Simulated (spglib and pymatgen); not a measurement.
LiGa3 in Pm-3m

Space group Pm-3m (No. 221); a = 4.0716 Å, b = 4.0716 Å, c = 4.0716 Å, α = 90.00°, β = 90.00°, γ = 90.00°

```
atom  site  symmetry       x       y       z
----  ----  --------  ------  ------  ------
Li      1a      m-3m  0.0000  0.0000  0.0000
Ga      3c    4/mm.m  0.0000  0.5000  0.5000
```

### Question
Describe the stacking of atomic layers parallel to (211) and the surface mesh of an ideal cut.

### Answer
Surface mesh 5.758 Å × 7.052 Å, angle 90.0°, area 40.61 Å². The stacking repeats (up to a lateral shift) every 1.662 Å. Layers (atoms within 0.1 Å grouped), per mesh:

```json
[
 {"layer": "1", "height (Å)": "0.00", "atoms": "Ga Li", "gap to next (Å)": "0.83"},
 {"layer": "2", "height (Å)": "0.83", "atoms": "Ga2", "gap to next (Å)": "0.83"}
]
```

Coordinates from mp-863257 of the Materials Project (computed, not measured). Analysis: spglib and pymatgen, 0.01 Å.
